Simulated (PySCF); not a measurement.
PySCF input for CH4O2Si, SMILES O=C(O)[SiH3], ωB97X-D3(BJ)/def2-SVP. 

```python
import numpy as np
from pyscf import gto, scf, dft
from pyscf.geomopt import geometric_solver

mol = gto.M(
    atom='''
    O     1.02583782    1.30214604    0.21621970
    C     0.53115693    0.21310993    0.07363386
    O     1.27030052   -0.90460041    0.06254968
    Si   -1.32619348   -0.20150282   -0.15874769
    H     2.21579857   -0.70463550    0.18170227
    H    -1.43385658   -0.92588669   -1.42349225
    H    -2.06925204    1.05354002   -0.16997839
    H    -1.70202970   -1.06100297    0.96227790
    ''',
    basis='def2-SVP',
    charge=0,
    spin=0,
    max_memory=1600,
    verbose=3,
)
mf = dft.RKS(mol, xc='wb97x-d3bj').density_fit(auxbasis='def2-universal-jkfit')
mf.grids.level = 3
mf.conv_tol = 1e-9
mf.max_cycle = 100
mf.kernel()
grad = mf.nuc_grad_method()
grad.grid_response = mol.nao <= 150
conv, mol_eq = geometric_solver.kernel(grad, convergence_set='GAU_TIGHT', maxsteps=100)
print(mol_eq.tostring(format='xyz'))
mf.reset(mol_eq)
mf.kernel()
```

Log of the run:

```
converged SCF energy = -480.279577264919
[banner and settings of the optimiser left out]
Geometry optimization cycle 1
Cartesian coordinates (Angstrom)
 Atom        New coordinates             dX        dY        dZ
   O   1.025838   1.302146   0.216220    0.000000  0.000000  0.000000
   C   0.531157   0.213110   0.073634    0.000000  0.000000  0.000000
   O   1.270301  -0.904600   0.062550    0.000000  0.000000  0.000000
  Si  -1.326193  -0.201503  -0.158748    0.000000  0.000000  0.000000
   H   2.215799  -0.704635   0.181702   -0.000000  0.000000  0.000000
   H  -1.433857  -0.925887  -1.423492    0.000000  0.000000  0.000000
   H  -2.069252   1.053540  -0.169978    0.000000  0.000000  0.000000
   H  -1.702030  -1.061003   0.962278    0.000000  0.000000  0.000000

WARN: Mole.unit (angstrom) is changed to Bohr

converged SCF energy = -480.279577264921
--------------- DFRKS_Scanner gradients ---------------
         x                y                z
0 O     0.0026134852    -0.0031819010     0.0000107915
1 C    -0.0077031998    -0.0081468925    -0.0014724843
2 O    -0.0025488779     0.0164001630     0.0010551415
3 Si    -0.0097255578    -0.0018836535    -0.0012328404
4 H     0.0029325989    -0.0057973334    -0.0001765566
5 H     0.0031449678     0.0048614977     0.0088726317
6 H     0.0064457820    -0.0080117769     0.0002724453
7 H     0.0048407861     0.0057598987    -0.0073291269
----------------------------------------------
cycle 1: E = -480.279577265  dE = -480.28  norm(grad) = 0.0298612
Step    0 : Gradient = 1.056e-02/1.663e-02 (rms/max) Energy = -480.2795772649
Hessian Eigenvalues: 2.30000e-02 2.30000e-02 2.70975e-02 ... 5.26221e-01 5.71939e-01 1.02550e+00

Geometry optimization cycle 2
Cartesian coordinates (Angstrom)
 Atom        New coordinates             dX        dY        dZ
   O   1.022937   1.314234   0.216634   -0.002900  0.012088  0.000415
   C   0.562156   0.209145   0.076140    0.030999 -0.003965  0.002506
   O   1.284021  -0.929246   0.062099    0.013721 -0.024646 -0.000451
  Si  -1.309437  -0.203640  -0.157383    0.016757 -0.002137  0.001365
   H   2.215482  -0.679694   0.184794   -0.000317  0.024942  0.003092
   H  -1.460478  -0.937327  -1.446225   -0.026621 -0.011440 -0.022733
   H  -2.073082   1.072451  -0.168947   -0.003830  0.018911  0.001032
   H  -1.729837  -1.074756   0.977052   -0.027807 -0.013753  0.014774
converged SCF energy = -480.280787921223
--------------- DFRKS_Scanner gradients ---------------
         x                y                z
0 O    -0.0045210369     0.0075645867     0.0001218935
1 C     0.0117332519    -0.0031945619     0.0010113407
2 O    -0.0053467603    -0.0039902012    -0.0009116798
3 Si    -0.0003194859    -0.0005522323    -0.0000641663
4 H    -0.0026456383     0.0003464085    -0.0002651915
5 H     0.0006867625    -0.0005150722    -0.0007629217
6 H    -0.0000478953     0.0009307916     0.0000536101
7 H     0.0004608111    -0.0005897255     0.0008171195
----------------------------------------------
cycle 2: E = -480.280787921  dE = -0.00121066  norm(grad) = 0.0168207
Step    1 : Displace = 2.684e-02/3.683e-02 (rms/max) Trust = 1.000e-01 (=) Grad = 5.947e-03/1.220e-02 (rms/max) E (change) = -480.2807879212 (-1.211e-03) Quality = 0.692
Hessian Eigenvalues: 2.29996e-02 2.30000e-02 2.70966e-02 ... 5.43446e-01 5.86873e-01 1.04201e+00

Geometry optimization cycle 3
Cartesian coordinates (Angstrom)
 Atom        New coordinates             dX        dY        dZ
   O   1.070871   1.265184   0.217667    0.047934 -0.049050  0.001033
   C   0.559615   0.184888   0.073403   -0.002541 -0.024257 -0.002737
   O   1.333681  -0.924016   0.068060    0.049660  0.005231  0.005961
  Si  -1.323736  -0.207991  -0.159532   -0.014300 -0.004351 -0.002149
   H   2.246893  -0.611962   0.194467    0.031411  0.067732  0.009673
   H  -1.512051  -0.939614  -1.457174   -0.051573 -0.002287 -0.010949
   H  -2.083955   1.082494  -0.169136   -0.010873  0.010043 -0.000190
   H  -1.779555  -1.077816   0.976410   -0.049718 -0.003060 -0.000642
converged SCF energy = -480.280443451505
--------------- DFRKS_Scanner gradients ---------------
         x                y                z
0 O     0.0077935583    -0.0073298830     0.0002805632
1 C    -0.0101008973     0.0030121812    -0.0009294054
2 O     0.0066368525     0.0052496490     0.0011662714
3 Si     0.0025345648     0.0005965662     0.0003240363
4 H    -0.0001506423     0.0001364089     0.0000034933
5 H    -0.0013445807    -0.0024650739    -0.0040930830
6 H    -0.0032080101     0.0036706474    -0.0001376347
7 H    -0.0021607993    -0.0028704866     0.0033857650
----------------------------------------------
cycle 3: E = -480.280443452  dE = 0.00034447  norm(grad) = 0.019473
Step    2 : Displace = 4.901e-02/7.543e-02 (rms/max) Trust = 1.000e-01 (=) Grad = 6.885e-03/1.070e-02 (rms/max) E (change) = -480.2804434515 (+3.445e-04) Quality = -0.394
[...]
1 C    -0.0000771049     0.0005483641     0.0000407688
2 O    -0.0000513238    -0.0001957637    -0.0000214317
3 Si    -0.0000262349    -0.0001500722    -0.0000184541
4 H     0.0000125761    -0.0000292584    -0.0000012091
5 H     0.0000483827     0.0000697867     0.0000999136
6 H     0.0000292701    -0.0001095662    -0.0000027558
7 H     0.0000669883     0.0000796935    -0.0000765691
----------------------------------------------
cycle 6: E = -480.28125391  dE = -3.66876e-06  norm(grad) = 0.00068332
Step    5 : Displace = 2.683e-03/4.062e-03 (rms/max) Trust = 4.901e-02 (+) Grad = 2.416e-04/5.553e-04 (rms/max) E (change) = -480.2812539095 (-3.669e-06) Quality = 1.494
Hessian Eigenvalues: 2.29994e-02 2.30010e-02 2.71003e-02 ... 5.54506e-01 9.02641e-01 1.09360e+00

Geometry optimization cycle 7
Cartesian coordinates (Angstrom)
 Atom        New coordinates             dX        dY        dZ
   O   1.025325   1.288112   0.214731   -0.003016 -0.001189 -0.000370
   C   0.556467   0.187871   0.073714    0.000107 -0.002774 -0.000194
   O   1.317523  -0.927387   0.066087    0.003337 -0.000217  0.000335
  Si  -1.316236  -0.209200  -0.158721   -0.000346 -0.000790 -0.000096
   H   2.239966  -0.641218   0.190878    0.002258  0.003199  0.000475
   H  -1.493754  -0.933372  -1.446592   -0.003145  0.000007 -0.000438
   H  -2.057602   1.077084  -0.166734    0.003807  0.001796  0.000535
   H  -1.759922  -1.070718   0.970800   -0.002998 -0.000030 -0.000248
converged SCF energy = -480.281255764665
--------------- DFRKS_Scanner gradients ---------------
         x                y                z
0 O    -0.0000427125    -0.0000479901    -0.0000114333
1 C    -0.0000463850     0.0001721168     0.0000120465
2 O     0.0000526389    -0.0001071988    -0.0000017809
3 Si    -0.0000218818    -0.0000546563    -0.0000067168
4 H    -0.0000083868    -0.0000086730    -0.0000020458
5 H     0.0000145872     0.0000356295     0.0000325108
6 H     0.0000298293    -0.0000267461     0.0000013064
7 H     0.0000222947     0.0000375245    -0.0000238812
----------------------------------------------
cycle 7: E = -480.281255765  dE = -1.85512e-06  norm(grad) = 0.000246429
Step    6 : Displace = 3.223e-03/4.211e-03 (rms/max) Trust = 6.931e-02 (+) Grad = 8.713e-05/1.787e-04 (rms/max) E (change) = -480.2812557647 (-1.855e-06) Quality = 1.085
Hessian Eigenvalues: 2.29981e-02 2.30015e-02 2.71005e-02 ... 5.51300e-01 8.85697e-01 1.09387e+00

Geometry optimization cycle 8
Cartesian coordinates (Angstrom)
 Atom        New coordinates             dX        dY        dZ
   O   1.025352   1.287957   0.214774    0.000028 -0.000155  0.000043
   C   0.556586   0.187634   0.073707    0.000120 -0.000236 -0.000007
   O   1.317798  -0.927366   0.066086    0.000275  0.000021 -0.000002
  Si  -1.316260  -0.209164  -0.158726   -0.000025  0.000036 -0.000005
   H   2.240156  -0.640908   0.190921    0.000190  0.000310  0.000043
   H  -1.494077  -0.933457  -1.446617   -0.000323 -0.000085 -0.000025
   H  -2.057536   1.077266  -0.166719    0.000065  0.000182  0.000015
   H  -1.760251  -1.070790   0.970738   -0.000329 -0.000072 -0.000063
converged SCF energy = -480.281255827986
--------------- DFRKS_Scanner gradients ---------------
         x                y                z
0 O    -0.0000131341    -0.0000177867    -0.0000047967
1 C    -0.0000149564     0.0000600306     0.0000036552
2 O     0.0000262230    -0.0000386098     0.0000012032
3 Si    -0.0000065540    -0.0000203755    -0.0000016005
4 H    -0.0000044685    -0.0000003661    -0.0000006169
5 H     0.0000024904     0.0000097128     0.0000036888
6 H     0.0000066847    -0.0000017711     0.0000005497
7 H     0.0000037569     0.0000091735    -0.0000020793
----------------------------------------------
cycle 8: E = -480.281255828  dE = -6.33211e-08  norm(grad) = 8.53138e-05
Step    7 : Displace = 2.678e-04/3.800e-04 (rms/max) Trust = 9.802e-02 (+) Grad = 3.016e-05/6.197e-05 (rms/max) E (change) = -480.2812558280 (-6.332e-08) Quality = 1.240
Hessian Eigenvalues: 2.28691e-02 2.30004e-02 2.71017e-02 ... 5.26110e-01 8.55704e-01 1.09684e+00

Geometry optimization cycle 9
Cartesian coordinates (Angstrom)
 Atom        New coordinates             dX        dY        dZ
   O   1.025445   1.287928   0.214845    0.000092 -0.000029  0.000071
   C   0.556628   0.187615   0.073722    0.000042 -0.000020  0.000015
   O   1.317785  -0.927353   0.066048   -0.000014  0.000013 -0.000038
  Si  -1.316254  -0.209098  -0.158725    0.000007  0.000066  0.000000
   H   2.240154  -0.640923   0.190904   -0.000002 -0.000016 -0.000017
   H  -1.494091  -0.933492  -1.446590   -0.000015 -0.000035  0.000027
   H  -2.057619   1.077299  -0.166740   -0.000082  0.000033 -0.000020
   H  -1.760284  -1.070803   0.970699   -0.000033 -0.000013 -0.000038
converged SCF energy = -480.281255834482
--------------- DFRKS_Scanner gradients ---------------
         x                y                z
0 O     0.0000004043    -0.0000029125    -0.0000022426
1 C    -0.0000023102     0.0000075110     0.0000009576
2 O     0.0000035657    -0.0000035477     0.0000012942
3 Si    -0.0000000047    -0.0000037697     0.0000001305
4 H     0.0000000202     0.0000006802     0.0000000818
5 H    -0.0000003183     0.0000005424    -0.0000018930
6 H    -0.0000008705     0.0000016347     0.0000001829
7 H    -0.0000004743    -0.0000001371     0.0000014902
----------------------------------------------
cycle 9: E = -480.281255834  dE = -6.4955e-09  norm(grad) = 1.13104e-05
Step    8 : Displace = 6.435e-05/9.855e-05 (rms/max) Trust = 1.386e-01 (+) Grad = 3.999e-06/7.916e-06 (rms/max) E (change) = -480.2812558345 (-6.495e-09) Quality = 1.117
Hessian Eigenvalues: 2.16147e-02 2.30013e-02 2.70972e-02 ... 5.26099e-01 8.75940e-01 1.09577e+00

Geometry optimization cycle 10
Cartesian coordinates (Angstrom)
 Atom        New coordinates             dX        dY        dZ
   O   1.025456   1.287915   0.214902    0.000011 -0.000013  0.000057
   C   0.556633   0.187607   0.073732    0.000005 -0.000007  0.000010
   O   1.317771  -0.927361   0.066016   -0.000014 -0.000009 -0.000032
  Si  -1.316251  -0.209074  -0.158728    0.000003  0.000024 -0.000003
   H   2.240146  -0.640955   0.190887   -0.000009 -0.000031 -0.000017
   H  -1.494085  -0.933492  -1.446580    0.000006  0.000001  0.000011
   H  -2.057616   1.077318  -0.166752    0.000003  0.000019 -0.000013
   H  -1.760291  -1.070786   0.970687   -0.000007  0.000017 -0.000013
converged SCF energy = -480.281255834937
--------------- DFRKS_Scanner gradients ---------------
         x                y                z
0 O     0.0000000761    -0.0000023677    -0.0000016832
1 C    -0.0000009440     0.0000035774     0.0000003278
2 O    -0.0000005665    -0.0000012110     0.0000009242
3 Si     0.0000006270    -0.0000001364     0.0000002940
4 H     0.0000019319     0.0000008792     0.0000002993
5 H    -0.0000002211    -0.0000002074    -0.0000008422
6 H    -0.0000006143     0.0000002211     0.0000002033
7 H    -0.0000002817    -0.0000007321     0.0000004888
----------------------------------------------
cycle 10: E = -480.281255835  dE = -4.54634e-10  norm(grad) = 5.66559e-06
Step    9 : Displace = 2.475e-05/4.029e-05 (rms/max) Trust = 1.960e-01 (+) Grad = 2.003e-06/3.714e-06 (rms/max) E (change) = -480.2812558349 (-4.546e-10) Quality = 1.456
Hessian Eigenvalues: 2.16147e-02 2.30013e-02 2.70972e-02 ... 5.26099e-01 8.75940e-01 1.09577e+00
Converged! =D

8
XYZ from PySCF
O           1.02545587        1.28791474        0.21490229
C           0.55663298        0.18760703        0.07373169
O           1.31777066       -0.92736124        0.06601556
Si         -1.31625060       -0.20907422       -0.15872843
H           2.24014577       -0.64095483        0.19088712
H          -1.49408529       -0.93349159       -1.44657973
H          -2.05761568        1.07731771       -0.16675243
H          -1.76029125       -1.07078613        0.97068666
converged SCF energy = -480.281255834989
```

The calculation finished and met its thresholds.

Cost: very roughly 90 core-seconds.
